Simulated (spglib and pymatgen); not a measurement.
Total pair distribution g(r) of the ideal crystal, all pairs weighted alike, broadened by a Gaussian of σ = 0.08 Å:

```csv
r (Å),g(r)
1.4,0.00
1.5,0.01
1.6,0.12
1.7,0.49
1.8,0.45
1.9,0.58
2.0,2.64
2.1,3.52
2.2,1.19
2.3,0.15
2.4,0.33
2.5,0.76
2.6,0.77
2.7,0.55
2.8,1.68
2.9,2.96
3.0,1.96
3.1,0.62
3.2,0.48
3.3,0.25
3.4,0.16
3.5,0.58
3.6,0.99
3.7,1.16
3.8,1.14
3.9,1.01
4.0,0.87
4.1,1.24
4.2,0.97
4.3,0.80
4.4,1.11
4.5,1.13
4.6,1.10
4.7,0.63
4.8,0.53
4.9,1.28
5.0,1.74
5.1,1.22
5.2,1.05
5.3,1.34
5.4,1.05
5.5,0.79
5.6,0.72
5.7,1.33
5.8,1.39
5.9,0.64
6.0,0.43
```

### Question
Which structure gives this pair distribution?
(A) Y(CoB)4, P4₂/nmc, origin choice 1 (No. 137), a = b = 4.9989 Å, c = 6.9797 Å, α = β = γ = 90.00°
(B) Y5(CoTe)2, Cmcm (No. 63), a = 3.9444 Å, b = 15.2980 Å, c = 15.0142 Å, α = β = γ = 90.00°
(C) Y12Co5Bi, Immm (No. 71), a = 9.4928 Å, b = 9.5801 Å, c = 9.9346 Å, α = β = γ = 90.00°
(D) Y2Co7B3, P6/mmm (No. 191), a = b = 5.0506 Å, c = 12.7171 Å, α = β = 90.00°, γ = 120.00°

### Answer
A, Y(CoB)4, P4₂/nmc, origin choice 1 (No. 137), a = b = 4.9989 Å, c = 6.9797 Å, α = β = γ = 90.00°

Other candidates: Y5(CoTe)2, DFT-relaxed, Materials Project mp-1207784; Y2Co7B3, DFT-relaxed, Materials Project mp-1190692; Y12Co5Bi, DFT-relaxed, Materials Project mp-1207809.

Structure: Materials Project mp-1105964, relaxed with DFT. Analysis: spglib and pymatgen, 0.01 Å.
